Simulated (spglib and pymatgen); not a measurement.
```cif
data_Al2Pd4Y2
_chemical_formula_sum 'Y2 Al2 Pd4'
_space_group_name_H-M_alt 'P63/mmc'
_space_group_IT_number 194
_space_group_name_Hall '-P 6c 2c'
_cell_length_a 4.35943
_cell_length_b 4.35943
_cell_length_c 9.10801
_cell_angle_alpha 90.000
_cell_angle_beta 90.000
_cell_angle_gamma 120.000
loop_
_atom_site_label
_atom_site_type_symbol
_atom_site_symmetry_multiplicity
_atom_site_Wyckoff_symbol
_atom_site_fract_x
_atom_site_fract_y
_atom_site_fract_z
_atom_site_occupancy
Y1 Y 2 c 0.33333 0.66667 0.25000 1
Al1 Al 2 a 0.00000 0.00000 0.00000 1
Pd1 Pd 4 f 0.66667 0.33333 0.07781 1
```

### Question
Compute the powder pattern for Co Kα radiation (λ = 1.79026 Å).

### Answer
Simulated powder pattern, Co Kα, λ = 1.79026 Å (kinematic, ideal powder, no thermal factors, no anomalous dispersion; the 30 strongest lines at most, above 1 %, up to 2θ = 90°):

```tsv
2θ (°)	I/Imax (%)	hkl
22.67	5.1	(0002)
27.43	41	(1 0 -1 0)
44.46	100	(1 0 -1 3)
48.49	62	(1 1 -2 0)
54.17	2.6	(1 1 -2 2)
56.61	5.6	(2 0 -2 0)
67.89	28	(2 0 -2 3)
72.27	4.2	(0006)
77.70	4.4	(2 1 -3 0)
78.92	8.4	(1 0 -1 6)
87.76	29	(2 1 -3 3)
```

The structure is the DFT-relaxed one (GGA, GGA+U or r2SCAN) of Materials Project entry mp-1078242. By spglib and pymatgen, symprec 0.01 Å.
